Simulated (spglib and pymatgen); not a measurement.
```yaml
crystal:
  lattice:
    - [-6.65621, 3.78225, 3.83990]
    - [6.65621, -3.78225, 3.83990]
    - [6.65621, 3.78225, -3.83990]
  atoms:
    - { symbol: La, position: [0.28231, 0.78231, 0.50000] }
    - { symbol: La, position: [0.28231, 0.28231, 0.00000] }
    - { symbol: La, position: [0.53166, 0.91594, 0.11572] }
    - { symbol: La, position: [0.80022, 0.41594, 0.88428] }
    - { symbol: Cu, position: [0.81666, 0.31666, 0.50000] }
    - { symbol: Cu, position: [0.81666, 0.81666, 0.00000] }
    - { symbol: Sb, position: [0.16827, 0.24744, 0.42083] }
    - { symbol: Sb, position: [0.82661, 0.74744, 0.57917] }
    - { symbol: S, position: [0.45341, 0.21585, 0.44018] }
    - { symbol: S, position: [0.77567, 0.01323, 0.55982] }
    - { symbol: S, position: [0.45341, 0.51323, 0.73756] }
    - { symbol: S, position: [0.77567, 0.71585, 0.26244] }
    - { symbol: S, position: [0.77488, 0.34977, 0.21457] }
    - { symbol: S, position: [0.13520, 0.56031, 0.78543] }
    - { symbol: S, position: [0.77488, 0.06031, 0.92511] }
    - { symbol: S, position: [0.13520, 0.84977, 0.07489] }
    - { symbol: S, position: [0.29123, 0.53317, 0.25806] }
    - { symbol: S, position: [0.27511, 0.03317, 0.74194] }
```

Give it as an XYZ file.


```xyz
18
Lattice="-6.6562 3.7822 3.8399 6.6562 -3.7822 3.8399 6.6562 3.7822 -3.8399" Properties=species:S:1:pos:R:3 pbc="T T T"
La     6.6562     0.0000     2.1681
La     0.0000     0.0000     2.1681
La     3.3281    -1.0158     5.1143
La     3.3281     4.7980     1.2744
Cu     0.0000     3.7822     2.4319
Cu     0.0000     0.0000     6.2718
Sb     3.3281     1.2922    -0.0197
Sb     3.3281     2.4900     3.8202
S      1.3487     2.5634     0.8796
S     -1.3487     5.0011     0.8796
S      5.3075     2.5634     0.8796
S      1.3487     1.2189     4.7196
S     -1.4014     2.4194     3.4946
S      8.0576     1.3628    -0.3453
S      1.4014     6.2017    -0.3453
S      5.2548    -2.4194     3.4946
S      3.3281     0.0610     2.1747
S      3.3281     3.7213    -1.6652
```

Structure: Materials Project mp-1105298, relaxed with DFT. By spglib and pymatgen, symprec 0.01 Å.
